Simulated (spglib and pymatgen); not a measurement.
SrGe₃Ir in I4mm

Space group I4mm (No. 107); a = b = 4.479 Å, c = 10.108 Å, α = β = γ = 90.00°

```json
[
 {"atom": "Sr", "site": "2a", "symmetry": "4mm", "x": "0.0000", "y": "0.0000", "z": "0.0000"},
 {"atom": "Ge", "site": "4b", "symmetry": "2mm.", "x": "0.0000", "y": "0.5000", "z": "0.2539"},
 {"atom": "Ge", "site": "2a", "symmetry": "4mm", "x": "0.0000", "y": "0.0000", "z": "0.4117"},
 {"atom": "Ir", "site": "2a", "symmetry": "4mm", "x": "0.0000", "y": "0.0000", "z": "0.6496"}
]
```

The cell is strained by -2 % along [001]; perpendicular directions and fractional coordinates are kept.

Problem. What space group results, and how do the sites split?

Solution. Tetragonal, point group 4mm (order 8, from 8), Pearson symbol tI10. Sites in one of the equivalent settings:

Space group I4mm (No. 107); a = b = 4.4794 Å, c = 9.9061 Å, α = β = γ = 90.00°

```
atom  site  symmetry       x       y       z
----  ----  --------  ------  ------  ------
Sr      2a       4mm  0.0000  0.0000  0.0000
Ge      4b      2mm.  0.0000  0.5000  0.2538
Ge      2a       4mm  0.0000  0.0000  0.4117
Ir      2a       4mm  0.0000  0.0000  0.6496
```

Structure: Materials Project mp-1068235, relaxed with DFT. (spglib and pymatgen; tolerance 0.01 Å.)
